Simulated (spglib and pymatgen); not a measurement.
An unreduced description of a crystal follows.

```
CELL_PARAMETERS angstrom
      6.58086    -3.45108    -3.73846
      2.19362    -3.45108     3.73846
      0.00000    -6.90216     7.47693
ATOMIC_POSITIONS crystal
  Tm 0.88655 0.54144 0.88126
  Tm 0.32747 0.21868 0.82218
  Zn 0.31604 0.25297 0.10374
  Zn 0.89798 0.50715 0.59970
  Zn 0.73006 0.01091 0.93178
  Zn 0.48396 0.74921 0.77166
```

Q: What is the symmetry of this crystal? Give space group, standard cell and sites.

A: Orthorhombic, point group mmm, Pearson symbol oI12; the primitive cell holds 6 atoms. Sites, in one of the equivalent choices of origin:

Space group Imma (No. 74); a = 4.387 Å, b = 6.902 Å, c = 7.477 Å, α = 90.00°, β = 90.00°, γ = 90.00°

```json
[
 {"atom": "Tm", "site": "4e", "symmetry": "mm2", "x": "0.0000", "y": "0.2500", "z": "0.0295"},
 {"atom": "Zn", "site": "8h", "symmetry": "m..", "x": "0.0000", "y": "0.0430", "z": "0.6660"}
]
```

Coordinates from mp-569406 of the Materials Project (computed, not measured). (spglib and pymatgen; tolerance 0.01 Å.)
